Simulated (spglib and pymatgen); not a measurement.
Space group R-3m, hexagonal axes (No. 166); a = 3.650 Å, b = 3.650 Å, c = 29.833 Å, α = 90.00°, β = 90.00°, γ = 120.00°

| atom | site | symmetry | x | y | z |
|---|---|---|---|---|---|
| Ti | 6c | 3m | 0.0000 | 0.0000 | 0.3778 |
| Te | 6c | 3m | 0.0000 | 0.0000 | 0.2283 |
| P | 3a | -3m | 0.0000 | 0.0000 | 0.0000 |

**Question.** Which lines does a powder of this crystal give with neutron radiation (λ = 1.5401 Å)?

**Answer.** Simulated powder pattern, neutron, λ = 1.5401 Å (kinematic, ideal powder, no thermal factors, coherent scattering alone; the 30 strongest lines at most, above 1 %, up to 2θ = 90°):

| 2θ (°) | d (Å) | I/Imax (%) | hkl |
|---|---|---|---|
| 8.88 | 9.944 | 13 | (0003) |
| 26.87 | 3.315 | 42 | (0009) |
| 28.36 | 3.144 | 33 | (1 0 -1 1) |
| 28.84 | 3.093 | 9.3 | (0 1 -1 2) |
| 30.68 | 2.911 | 100 | (1 0 -1 4) |
| 32.00 | 2.793 | 9.9 | (0 1 -1 5) |
| 36.09 | 2.486 | 6.3 | (0 0 0 12) |
| 43.94 | 2.058 | 11 | (0 1 -1 11) |
| 48.99 | 1.857 | 10 | (1 0 -1 13) |
| 49.91 | 1.825 | 8.5 | (1 1 -2 0) |
| 51.67 | 1.767 | 9.5 | (0 1 -1 14) |
| 55.37 | 1.657 | 3.5 | (0 0 0 18) |
| 57.30 | 1.606 | 4.7 | (1 0 -1 16) |
| 57.58 | 1.599 | 65 | (1 1 -2 9) |
| 58.40 | 1.578 | 9.2 | (0 2 -2 1) |
| 59.73 | 1.546 | 31 | (0 2 -2 4) |
| 60.25 | 1.534 | 25 | (0 1 -1 17) |
| 60.53 | 1.528 | 3.3 | (2 0 -2 5) |
| 63.12 | 1.471 | 15 | (1 1 -2 12) |
| 68.65 | 1.366 | 5.6 | (2 0 -2 11) |
| 72.53 | 1.302 | 5.6 | (0 2 -2 13) |
| 74.68 | 1.270 | 5.5 | (2 0 -2 14) |
| 76.33 | 1.246 | 17 | (1 0 -1 22) |
| 77.74 | 1.227 | 13 | (1 1 -2 18) |
| 80.33 | 1.194 | 12 | (2 1 -3 1) |
| 80.56 | 1.191 | 3.5 | (1 2 -3 2) |
| 81.49 | 1.180 | 42 | (2 1 -3 4) |
| 81.94 | 1.174 | 17 | (2 0 -2 17) |
| 82.18 | 1.172 | 4.5 | (1 2 -3 5) |
| 89.54 | 1.093 | 8.4 | (1 2 -3 11) |

Coordinates from mp-12527 of the Materials Project (computed, not measured). Analysis: spglib and pymatgen, 0.01 Å.
